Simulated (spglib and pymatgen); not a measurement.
Space group Pnma (No. 62); a = 5.4817 Å, b = 14.7363 Å, c = 5.6869 Å, α = β = γ = 90.00°

```
atom  site  symmetry       x       y       z
----  ----  --------  ------  ------  ------
Ca      8d         1  0.0208  0.1084  0.9715
Ga      4c       .m.  0.0482  0.2500  0.4292
Fe      4b        -1  0.0000  0.0000  0.5000
O       4c       .m.  0.3946  0.2500  0.3729
O       8d         1  0.2627  0.0152  0.2640
O       8d         1  0.0327  0.6428  0.4254
```

Primitive lattice vectors (Å):
```
 5.4817   0.0000   0.0000
 0.0000  14.7363   0.0000
 0.0000   0.0000   5.6869
```

Problem. Compute the reciprocal basis b1, b2, b3 (a_i·b_j = 2π δ_ij).

Solution. rows in 1/Å:
```
1.1462  0.0000  0.0000
0.0000  0.4264  0.0000
0.0000  0.0000  1.1048
```

Zone volume 0.5400 Å⁻³.

Problem. Reduce the Γ-centred 8×4×8 Monkhorst–Pack mesh by symmetry and time reversal: how many points are left?

Solution. 75 of 256.

Coordinates from mp-648069 of the Materials Project (computed, not measured). (spglib and pymatgen; tolerance 0.01 Å.)
